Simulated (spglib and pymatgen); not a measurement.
Space group C2/c (No. 15); a = 7.071 Å, b = 11.015 Å, c = 5.359 Å, α = γ = 90.00°, β = 112.24°

| atom | site | symmetry | x | y | z |
|---|---|---|---|---|---|
| K | 4e | 2 | 0.0000 | 0.6413 | 0.2500 |
| Fe | 4e | 2 | 0.0000 | 0.0063 | 0.2500 |
| S | 8f | 1 | 0.1970 | 0.1072 | 0.6079 |

Problem. List all atoms of the conventional cell.

Solution. 16 atoms, in fractional coordinates:

| atom | x | y | z |
|---|---|---|---|
| K | 0.0000 | 0.3587 | 0.7500 |
| K | 0.0000 | 0.6413 | 0.2500 |
| K | 0.5000 | 0.1413 | 0.2500 |
| K | 0.5000 | 0.8587 | 0.7500 |
| Fe | 0.0000 | 0.0063 | 0.2500 |
| Fe | 0.0000 | 0.9937 | 0.7500 |
| Fe | 0.5000 | 0.4937 | 0.7500 |
| Fe | 0.5000 | 0.5063 | 0.2500 |
| S | 0.1970 | 0.1072 | 0.6079 |
| S | 0.1970 | 0.8928 | 0.1079 |
| S | 0.3030 | 0.3928 | 0.3921 |
| S | 0.3030 | 0.6072 | 0.8921 |
| S | 0.6970 | 0.3928 | 0.1079 |
| S | 0.6970 | 0.6072 | 0.6079 |
| S | 0.8030 | 0.1072 | 0.8921 |
| S | 0.8030 | 0.8928 | 0.3921 |

Structure: Materials Project mp-3827, relaxed with DFT. By spglib and pymatgen, symprec 0.01 Å.
